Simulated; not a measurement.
Unnamed-code run on Co3C (Fm-3m, 4 atoms in the cell): self-consistent single point.

Computed with PBEsol, default PAW files made with PBE (plane waves; the unnamed code).

```yaml
crystal:
  lattice:
    - [0.00000, 2.79195, 2.79195]
    - [2.79195, 0.00000, 2.79195]
    - [2.79195, 2.79195, 0.00000]
  atoms:
    - { symbol: C, position: [0.00000, 0.00000, 0.00000] }
    - { symbol: Co, position: [0.50000, 0.50000, 0.50000], spin: 3.0 }
    - { symbol: Co, position: [0.25000, 0.25000, 0.25000], spin: 3.0 }
    - { symbol: Co, position: [0.75000, 0.75000, 0.75000], spin: 3.0 }
```
(The spins are starting values, not results.)

Reference input (self-consistent single point, DFT, PBEsol, plane waves, default PAW files made with PBE): basis.ecutwfc = 420 eV; kpoints.mp_grid.grid = 7 7 7; hamiltonian.xc = pbesol; hamiltonian.pseudopotentials = {kind: paw} (the program's default PAW files); magnetization.spin_polarized = true; scf.occupations.method = methfessel_paxton; scf.occupations.width = 0.1 eV. This run's input differs from it in these lines:

Input for the unnamed code:
```diff
@@ -20,3 +20,3 @@
 scf:
-  occupations: { method: methfessel_paxton, width: 0.1 eV }
+  occupations: { method: methfessel_paxton, width: 0.3 eV }
 output:
```

Output, abridged:

```
SCF iter   1: F=—  HF=-15519.184688 eV  |F-HF|=—  |Δ(HF+E_count)|=         —  Δρ=1.16e-1 (↑1.16e-1 ↓9.45e-2)  dr2=8.36e-1  dr2_m=4.25e0  M=5.610 μB ∫|m|=5.751 μB  β_m=0.30  ethr=1.52e-3  ⟨swp⟩=1.0  Hψ=6898  notcnv=0
Mixer restart at iter 1: flushing history
all-band conjugate gradients solve this SCF's bands
preconditioner: auto → Kerker (q_TF=auto, 2.837 Å⁻¹)
spin=Collinear: Kerker preconditioning applied to the charge; magnetization (m = ρ↑ − ρ↓) channel mixes plain (no charge-response kernel on spin).
   [... lines left out ...]
SCF iter  16: F=—  HF=-15521.335119 eV  |F-HF|=—  |Δ(HF+E_count)|=   1.05e-8  S|Δr|=    0.00e0  Δρ=1.46e-5 (↑4.97e-6 ↓1.46e-5)  dr2=1.27e-7  dr2_m=1.08e-8  M=4.910 μB ∫|m|=5.152 μB  β_m=0.92  ethr=1.82e-10  ⟨swp⟩=7.2  Hψ=5279  notcnv=0
SCF iter  17: F=-15521.335119 eV  HF=-15521.335119 eV  |F-HF|=1.97e-8  |Δ(HF+E_count)|=   6.66e-9  S|Δr|=    0.00e0  Δρ=7.04e-6 (↑1.58e-6 ↓7.04e-6)  dr2=2.31e-8  dr2_m=3.80e-9  M=4.910 μB ∫|m|=5.151 μB  ethr=1.82e-10  ⟨swp⟩=2.2  Hψ=4305  notcnv=0
SCF 1 converged in 17 iterations: F = -15521.335119 eV  dr2 = 2.31e-8
Stability not checked (fill_not_monotonic)
Magnetization: 4.9099 μB (29.9549 up, 25.0451 down)
Absolute magnetization: 5.1518 μB (∫|ρ↑−ρ↓|, with the PAW one-centre terms)
Spin contamination: 0.0686 ħ² per cell (⟨S²⟩ above its minimum at these occupations)
Per-site moments (μB) at R_I (Å): [(0.06831617547869191, 0.9973839530000639), (1.7828406610481997, 0.9973839530000636), (1.5733004107255144, 0.9973839530000639), (1.5733004107255142, 0.9973839530000636)]
Free energy (F): -15521.335119 eV
Internal energy: -15521.348187 eV  (E = F + TS)
E sigma→0 (E₀):  -15521.338386 eV
   [... lines left out ...]
Fermi energy:    15.493799 eV
   [... lines left out ...]
  atom   1  C     -0.00000000    -0.00000000    -0.00000000
   [... zero for the other atoms too ...]
--- Stress (GPa, compression-positive) ---
      -29.168958      -0.000000      -0.000000
       -0.000000     -29.168958      -0.000000
       -0.000000       0.000000     -29.168958
  P = ⅓ Tr σ = -29.1690 GPa (-291.690 kbar)
  The stress holds the Pulay correction. Without it, at fixed plane waves, as pw.x and ABINIT print it: P = -29.4053 GPa
```

The run converged in 17 iterations. Against the reference run the free energy goes up by 1.3 meV/atom, the pressure goes from -29.44 to -29.17 GPa and the size of the net moment hardly changes (1.22 to 1.23 μB/atom).

The starting cell was generated: these elements placed on a structure prototype, without a prior relaxation; it need not be a known phase or ordering of this composition. Its lattice was rescaled by a random factor within 2.5 % of one. The magnetic order is the one reached from the typed start; others were not searched systematically. With a pressure of about -29 GPa the cell is away from its equilibrium volume at this level. The unnamed code's pressure includes its estimate of the finite-basis (Pulay) stress.
